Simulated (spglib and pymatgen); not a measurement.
## LiMo$_{2}$(PO$_{4}$)$_{3}$ in C2

Space group C2 (No. 5); a = 15.2173 Å, b = 8.8726 Å, c = 8.8128 Å, α = γ = 90.00°, β = 124.49°

```
atom  site  symmetry       x       y       z
----  ----  --------  ------  ------  ------
Li      4c         1  0.2410  0.8268  0.2376
Mo      4c         1  0.3911  0.2484  0.1751
Mo      4c         1  0.1086  0.2502  0.3262
P       4c         1  0.3561  0.8961  0.0045
P       4c         1  0.3526  0.1067  0.4984
P       2b         2  0.5000  0.5380  0.5000
P       2a         2  0.0000  0.9599  0.0000
O       4c         1  0.4349  0.4411  0.3248
O       4c         1  0.3409  0.1519  0.3180
O       4c         1  0.3469  0.0704  0.0036
O       4c         1  0.0371  0.3433  0.8217
O       4c         1  0.0806  0.1425  0.4976
O       4c         1  0.0423  0.6572  0.3297
O       4c         1  0.2667  0.8272  0.0163
O       4c         1  0.2626  0.1839  0.5036
O       4c         1  0.1631  0.4333  0.5154
O       4c         1  0.0854  0.8569  0.0065
O       4c         1  0.0621  0.0526  0.1764
O       4c         1  0.1527  0.3544  0.1727
```

How many optical modes are there at Γ, of which symmetry, and which show in IR and Raman spectra?

Point group 2, 36 atoms in the primitive cell, 108 modes. Γ = 53A + 55B. Acoustic: A + 2B. IR active: 52A + 53B. Raman active: 52A + 53B. Silent: none. (Labels as in phonopy's character tables, standard setting.)

Structure: Materials Project mp-585265, relaxed with DFT. Analysis: spglib and pymatgen, 0.01 Å.
